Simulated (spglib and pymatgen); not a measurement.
Space group Pnma (No. 62); a = 5.6139 Å, b = 7.6209 Å, c = 5.2766 Å, α = β = γ = 90.00°

```
atom  site  symmetry       x       y       z
----  ----  --------  ------  ------  ------
Dy      4c       .m.  0.0711  0.2500  0.9809
Fe      4b        -1  0.0000  0.0000  0.5000
O       8d         1  0.1932  0.5591  0.1902
O       4c       .m.  0.4582  0.2500  0.1160
```

Problem. List the strongest reflections for Fe Kα radiation (λ = 1.93735 Å).

Solution. Simulated powder pattern, Fe Kα, λ = 1.93735 Å (kinematic, ideal powder, no thermal factors, no anomalous dispersion; the 30 strongest lines at most, above 1 %, up to 2θ = 90°):

```csv
2θ (°),I/Imax (%),hkl
25.80,1.8,(011)
29.18,20,(101)
29.45,15,(020)
32.78,25,(111)
40.38,17,(200)
41.94,100,(121)
43.08,24,(002)
43.16,16,(210)
50.32,4.8,(112)
50.76,4.6,(220)
53.05,10,(022)
54.39,9.2,(131)
55.59,1.5,(221)
60.51,15,(202)
61.12,14,(040)
61.90,8.7,(230)
62.62,15,(212)
67.66,1.3,(132)
68.63,19,(311)
69.14,4.3,(141)
70.50,2.1,(103)
72.45,3.1,(113)
74.49,4.8,(321)
75.83,7.6,(240)
77.68,12,(042)
78.19,21,(123)
78.38,6.1,(232)
83.92,11,(331)
86.26,1.9,(151)+(322)
89.14,4.7,(410)
```

Structure: Materials Project mp-22283, relaxed with DFT. (spglib and pymatgen; tolerance 0.01 Å.)
